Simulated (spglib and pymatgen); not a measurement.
Space group P6₃/mmc (No. 194); a = b = 5.4394 Å, c = 4.2770 Å, α = β = 90.00°, γ = 120.00°

| atom | site | symmetry | x | y | z |
|---|---|---|---|---|---|
| Tc | 2d | -6m2 | 0.6667 | 0.3333 | 0.2500 |
| Ru | 6h | mm2 | 0.1675 | 0.3350 | 0.2500 |

In the conventional cell, repeated periodically, the Ru atom at (0.1675, 0.3350, 0.2500) of the first cell is removed; no atom relaxes.

**Question.** What space group results, and how do the sites split?

**Answer.** Orthorhombic, point group mm2 (order 4, from 24), Pearson symbol oS14. Geometry alone; nothing is said of energy. Sites in one of the equivalent settings:

Space group Amm2 (No. 38); a = 4.277 Å, b = 5.439 Å, c = 9.421 Å, α = 90.00°, β = 90.00°, γ = 90.00°

```csv
atom,site,symmetry,x,y,z
Tc,2b,mm2,0.5000,0.5000,0.8333
Tc,2a,mm2,0.0000,0.0000,0.6667
Ru,2b,mm2,0.5000,0.5000,0.3325
Ru,4e,m..,0.5000,0.2513,0.0838
Ru,4d,m..,0.0000,0.2487,0.4162
```

Coordinates from mp-867356 of the Materials Project (computed, not measured). By spglib and pymatgen, symprec 0.01 Å.
